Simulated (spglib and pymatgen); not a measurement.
# K₃NiO₂ structure problem

```yaml
crystal:
  lattice:
    - [6.11345, 0.00000, 0.00000]
    - [0.00000, 6.11345, 0.00000]
    - [0.00000, 0.00000, 7.04111]
  atoms:
    - { symbol: K, position: [0.00000, 0.50000, 0.25000] }
    - { symbol: K, position: [0.00000, 0.50000, 0.75000] }
    - { symbol: K, position: [0.50000, 0.00000, 0.25000] }
    - { symbol: K, position: [0.50000, 0.00000, 0.75000] }
    - { symbol: K, position: [0.00000, 0.00000, 0.50000] }
    - { symbol: K, position: [0.50000, 0.50000, 0.00000] }
    - { symbol: Ni, position: [0.50000, 0.50000, 0.50000] }
    - { symbol: Ni, position: [0.00000, 0.00000, 0.00000] }
    - { symbol: O, position: [0.70764, 0.70764, 0.50000] }
    - { symbol: O, position: [0.29236, 0.29236, 0.50000] }
    - { symbol: O, position: [0.79236, 0.20764, 0.00000] }
    - { symbol: O, position: [0.20764, 0.79236, 0.00000] }
```

Task: Convert this structure to an XYZ file.

Result: 
```xyz
12
Lattice="6.1135 0.0000 0.0000 0.0000 6.1135 0.0000 0.0000 0.0000 7.0411" Properties=species:S:1:pos:R:3 pbc="T T T"
K      0.0000     3.0567     1.7603
K      0.0000     3.0567     5.2808
K      3.0567     0.0000     1.7603
K      3.0567     0.0000     5.2808
K      0.0000     0.0000     3.5206
K      3.0567     3.0567     0.0000
Ni     3.0567     3.0567     3.5206
Ni     0.0000     0.0000     0.0000
O      4.3261     4.3261     3.5206
O      1.7873     1.7873     3.5206
O      4.8441     1.2694     0.0000
O      1.2694     4.8441     0.0000
```

Coordinates from mp-1102898 of the Materials Project (computed, not measured). Analysis: spglib and pymatgen, 0.01 Å.
